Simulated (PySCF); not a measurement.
Gas-phase reaction: SnS + 2 SH ⇌ SnH2 + 3 S

Method: PySCF energies (xtb for GFN2) plus ideal-gas RRHO corrections (1 bar). † marks an energy on the PBE0/def2-TZVP geometry and frequencies; other levels use their own. CCSD(T) freezes the core. Open shells (unrestricted): SH (multiplicity 2, electronic degeneracy 4), S (multiplicity 3, electronic degeneracy 9); the rest are closed-shell singlets. GFN2 has no spin-polarisation term. Spin-orbit splitting is ignored; it lowers the true energy and changes the entropy of SH, S. Sn: scalar-relativistic def2 core potential, no spin-orbit coupling. SnH2: computed as isolated molecules; such fragments, hydroxides, amides, oligomers or adducts are transient or little studied in the gas. CCSD(T) isn't extrapolated to the basis-set limit; its ΔH°(298 K) is 583.1 kJ in def2-SVP and 637.5 kJ in def2-TZVPP. The harmonic model lacks anharmonicity and excited electronic states, which grow with temperature; levels with a mode under 35 cm⁻¹ are left out. Warning, large T1 diagnostic: SnS (CCSD(T)/def2-SVP†, CCSD(T)/def2-TZVPP†).

ΔH° and ΔS° at 298 K: CCSD(T)/def2-SVP† 583 kJ, 101 J/K; CCSD(T)/def2-TZVPP† 638 kJ, 101 J/K; GFN2-xTB 674 kJ, 102 J/K.

Q: With the heat capacities included, give log10 K (1 bar) at 500, 600, 1000, 1800, 2000 K from CCSD(T)/def2-SVP†, CCSD(T)/def2-TZVPP†, GFN2-xTB.

A: 
```csv
T (K),CCSD(T)/def2-SVP†,CCSD(T)/def2-TZVPP†,GFN2-xTB
500,-55.6,-61.3,-65.0
600,-45.4,-50.1,-53.2
1000,-24.9,-27.8,-29.6
1800,-11.1,-12.7,-13.7
2000,-9.4,-10.8,-11.6
```
